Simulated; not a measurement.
Reaction (SMILES): [GeH3][c]1c[c-]co1 → [GeH3][c]1cc[c-]o1
Each molecule is optimised on its own at B3LYP-D3(BJ)/def2-TZVP. Frequencies are from the program. Unstable Hartree-Fock reference: [GeH3][c]1c[c-]co1.

Property: isomerisation energy (enthalpy at 298 K, with B3LYP-D3(BJ) rigid-rotor harmonic-oscillator terms), in kJ/mol. Valence correlation only, unless marked. Spin-orbit coupling is left out. The frozen core is the preceding noble-gas configuration, with the filled d and f shells of earlier blocks. Non-relativistic. Anions need diffuse functions: aug- sets have them; def2-D sets add few; the other sets have none. CBS marks a two-point X^-3 extrapolation of the correlation energy; Hartree-Fock from the larger set.

| level | program | isomerisation energy (kJ/mol) | minus last row |
|---|---|---|---|
| HF/cc-pVQZ | unnamed code | -29.4 | -8.9 |
| PBE0-D3(BJ)/def2-TZVPD | unnamed code + dftd3 | -21.2 | -0.7 |
| PBE0/def2-TZVP | unnamed code | -22.2 | -1.7 |
| r2SCANh-D4/def2-TZVPD | unnamed code + dftd4 | -20.0 | 0.5 |
| LC-wPBE-D3(BJ)/def2-TZVPD | unnamed code + dftd3 | -23.4 | -2.9 |
| B2GP-PLYP/def2-TZVPD | unnamed code | -20.5 | 0.0 |
| PBE-QIDH/def2-TZVPD | unnamed code | -20.1 | 0.4 |
| SCS-MP2/cc-pVDZ | unnamed code | -20.9 | -0.4 |
| CCSD(T)/6-31G | unnamed code | -33.4 | -12.9 |
| CCSD(T)/CBS(aug-cc-pVTZ,aug-cc-pVQZ) | unnamed code | -20.5 | 0.0 |
